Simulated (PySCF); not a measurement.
Gas-phase reaction: 2 SnH2F2 + 2 H ⇌ 2 SnH3F + F2

Computed with PySCF (xtb for GFN2) and rigid-rotor harmonic-oscillator thermochemistry at 1 bar. † marks an energy on the PBE0/def2-TZVP geometry and frequencies; other levels use their own. MP2 and CCSD(T) freeze the core. Open shells (unrestricted): H (multiplicity 2); the rest are closed-shell singlets. GFN2 has no spin-polarisation term. Sn: scalar-relativistic def2 core potential, no spin-orbit coupling. SnH2F2, SnH3F: computed as isolated molecules; such fragments, hydroxides, amides, oligomers or adducts are transient or little studied in the gas. MP2 isn't extrapolated to the basis-set limit. CCSD(T) isn't extrapolated to the basis-set limit.

```
level               ΔH°(298 K), kJ
------------------  --------------
CCSD(T)/def2-SVP†                …
GFN2-xTB                       -43
HF/def2-TZVP†                    …
MP2/def2-TZVPP†                  …
PBE/def2-TZVP†                 191
r2SCAN/def2-TZVP†              210
ωB97X-V/def2-TZVP†             204
```

Q: What belongs in the gaps?

A: 
- CCSD(T)/def2-SVP†, ΔH°(298 K), kJ: 188
- HF/def2-TZVP†, ΔH°(298 K), kJ: 341
- MP2/def2-TZVPP†, ΔH°(298 K), kJ: 255
